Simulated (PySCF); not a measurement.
Gas-phase reaction: GaHCl2 + H2 = GaH2Cl + HCl

Energies from PySCF (xtb for GFN2), thermal terms from the rigid-rotor harmonic-oscillator model, ideal gas at 1 bar. † marks an energy on the PBE0/def2-TZVP geometry and frequencies; other levels use their own. MP2 and CCSD(T) freeze the core. 6-31G* has spherical d functions here. All species are closed-shell singlets. Ga: all electrons, no relativistic terms. GaHCl2, GaH2Cl: computed as isolated molecules; such fragments, hydroxides, amides, oligomers or adducts are transient or little studied in the gas. MP2 isn't extrapolated to the basis-set limit; its ΔH°(298 K) is 109.8 kJ in def2-SVP and 109.9 kJ in def2-TZVPP. CCSD(T) isn't extrapolated to the basis-set limit; its ΔH°(298 K) is 102.5 kJ in def2-SVP and 101.7 kJ in def2-TZVPP. The harmonic model lacks anharmonicity and excited electronic states, which grow with temperature; levels with a mode under 35 cm⁻¹ are left out.

| level | ΔE electronic, kJ | ΔH°(298 K), kJ | ΔS°(298 K), J/K | ΔG°(2500 K), kJ |
|---|---|---|---|---|
| BLYP/def2-TZVP† | 98 | 100 | 21 | 68 |
| CCSD(T)/def2-SVP† | 100 | 102 | 21 | 70 |
| CCSD(T)/def2-TZVPP† | 99 | 102 | 21 | 70 |
| GFN2-xTB | 130 | 131 | 18 | 100 |
| HF/6-31G* | 99 | 102 | 21 | 69 |
| MP2/def2-SVP† | 107 | 110 | 21 | 78 |
| MP2/def2-TZVPP† | 108 | 110 | 21 | 78 |
| PBE/def2-SVP | 102 | 104 | 20 | 74 |
| PBE/def2-TZVP† | 99 | 102 | 21 | 70 |
| PBE0/def2-SVP† | 99 | 102 | 21 | 69 |
| PBE0/def2-TZVP | 99 | 102 | 21 | 70 |
ΔH° is lowest at BLYP/def2-TZVP† and highest at GFN2-xTB. No reference value is set beside these.
